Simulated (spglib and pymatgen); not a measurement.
An unreduced description of a crystal follows.

```xyz
18
Lattice="-0.8821 12.2733 -10.6443 -0.1815 9.8289 3.8929 2.2324 8.3485 -1.3336" Properties=species:S:1:pos:R:3 pbc="T T T"
Cu     1.2160    21.1427    -7.8615
Cu     0.0091    21.8829    -5.2483
Pb     0.9005     6.6183    -2.2033
Pb     0.1813    15.0453    -1.5420
Pb    -0.7545    16.4002    -5.7382
Pb     0.9542    17.5368    -8.6513
Pb     0.5588    10.5944    -0.1069
Pb     0.5230    11.0693    -3.6383
Zr     0.3678    13.9181    -4.5169
Zr     0.0823     8.2096    -4.7219
Zr     0.8215    20.8687    -2.8957
Zr     1.1078    17.2983    -3.4423
Zr     0.0408    19.3747    -6.2134
Zr    -0.0260     4.3652    -0.3028
Zr     0.9995    13.4539     0.9769
Zr     0.1589    14.5623    -8.1761
Zr     0.0788    10.6238     3.0434
Zr     0.7140     7.7455     0.7717
```

Determine the space group and list the independent atoms.

Hexagonal, point group 6/mmm, Pearson symbol hP18; the primitive cell holds 18 atoms. Sites, in one of the equivalent choices of origin:

Space group P6₃/mcm (No. 193); a = 8.744 Å, b = 8.744 Å, c = 5.944 Å, α = 90.00°, β = 90.00°, γ = 120.00°

```csv
atom,site,symmetry,x,y,z
Zr,4d,3.2,0.3333,0.6667,0.0000
Zr,6g,m2m,0.2561,0.2561,0.7500
Cu,2b,-3.m,0.0000,0.0000,0.0000
Pb,6g,m2m,0.3876,0.3876,0.2500
```

The structure is the DFT-relaxed one (GGA, GGA+U or r2SCAN) of Materials Project entry mp-1188531. By spglib and pymatgen, symprec 0.01 Å.
